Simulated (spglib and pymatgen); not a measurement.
Space group Cmce (No. 64); a = 19.2209 Å, b = 6.5988 Å, c = 12.7479 Å, α = β = γ = 90.00°

```
atom  site  symmetry       x       y       z
----  ----  --------  ------  ------  ------
Sr      8f       m..  0.0000  0.1747  0.3491
Sr     16g         1  0.1770  0.3121  0.1311
Al      8d       2..  0.0848  0.0000  0.0000
As      8f       m..  0.0000  0.2085  0.1020
As     16g         1  0.3415  0.2962  0.1199
```

Primitive lattice vectors (Å):
```
 9.6104  -3.2994   0.0000
 9.6104   3.2994   0.0000
 0.0000   0.0000  12.7479
```

### Question
Compute the reciprocal basis b1, b2, b3 (a_i·b_j = 2π δ_ij).

### Answer
rows in 1/Å:
```
 0.3269  -0.9522   0.0000
 0.3269   0.9522   0.0000
 0.0000   0.0000   0.4929
```

Zone volume 0.3068 Å⁻³.

### Question
Reduce the Γ-centred 8×8×4 Monkhorst–Pack mesh by symmetry and time reversal: how many points are left?

### Answer
63 of 256.

The structure is the DFT-relaxed one (GGA, GGA+U or r2SCAN) of Materials Project entry mp-1192533. (spglib and pymatgen; tolerance 0.01 Å.)
